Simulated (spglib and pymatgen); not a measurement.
Data:

```
CELL_PARAMETERS angstrom
      0.00000     5.13564     5.13564
      5.13564     0.00000     5.13564
      5.13564     5.13564     0.00000
ATOMIC_POSITIONS crystal
  Bi 0.12500 0.12500 0.12500
  Bi 0.62500 0.12500 0.12500
  Bi 0.12500 0.12500 0.62500
  Bi 0.12500 0.62500 0.12500
  Rh 0.62500 0.62500 0.62500
  Rh 0.12500 0.62500 0.62500
  Rh 0.62500 0.62500 0.12500
  Rh 0.62500 0.12500 0.62500
  O  0.25000 0.25000 0.25000
  O  0.00000 0.00000 0.00000
  O  0.29330 0.70670 0.29330
  O  0.54330 0.95670 0.95670
  O  0.70670 0.29330 0.70670
  O  0.95670 0.54330 0.54330
  O  0.29330 0.29330 0.70670
  O  0.95670 0.54330 0.95670
  O  0.70670 0.70670 0.29330
  O  0.54330 0.95670 0.54330
  O  0.70670 0.29330 0.29330
  O  0.95670 0.95670 0.54330
  O  0.29330 0.70670 0.70670
  O  0.54330 0.54330 0.95670
```

Problem. Find the space group, the conventional cell and the occupied Wyckoff positions.

Solution. Cubic, point group m-3m, Pearson symbol cF88; the primitive cell holds 22 atoms. Sites, in one of the equivalent choices of origin:

Space group Fd-3m, origin choice 1 (No. 227); a = b = c = 10.2713 Å, α = β = γ = 90.00°

```csv
atom,site,symmetry,x,y,z
Bi,16d,.-3m,0.6250,0.6250,0.6250
Rh,16c,.-3m,0.1250,0.1250,0.1250
O,8b,-43m,0.5000,0.5000,0.5000
O,48f,2.mm,0.0000,0.0000,0.2067
```

Structure: Materials Project mp-555225, relaxed with DFT. By spglib and pymatgen, symprec 0.01 Å.
